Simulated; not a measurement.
Space group I4/mmm (No. 139); a = 3.169 Å, b = 3.169 Å, c = 8.320 Å, α = 90.00°, β = 90.00°, γ = 90.00°

```json
[
 {"atom": "Ti", "site": "2a", "symmetry": "4/mmm", "x": "0.0000", "y": "0.0000", "z": "0.0000"},
 {"atom": "Si", "site": "4e", "symmetry": "4mm", "x": "0.0000", "y": "0.0000", "z": "0.3277"}
]
```

Task: What layers does a cut along (110) meet, and what is the surface unit cell?

Result: Surface mesh 4.482 Å × 4.725 Å, angle 118.3°, area 18.64 Å². The stacking repeats (up to a lateral shift) every 2.241 Å. Layers (atoms within 0.1 Å grouped), per mesh:

```json
[
 {"layer": "1", "height (Å)": "0.00", "atoms": "Si2 Ti", "gap to next (Å)": "2.24"}
]
```

Relaxed structure: PBEsol, not spin-polarised, no dispersion term. The cell is a decorated prototype, which may or may not be a known phase. Worked out with spglib and pymatgen to 0.01 Å.
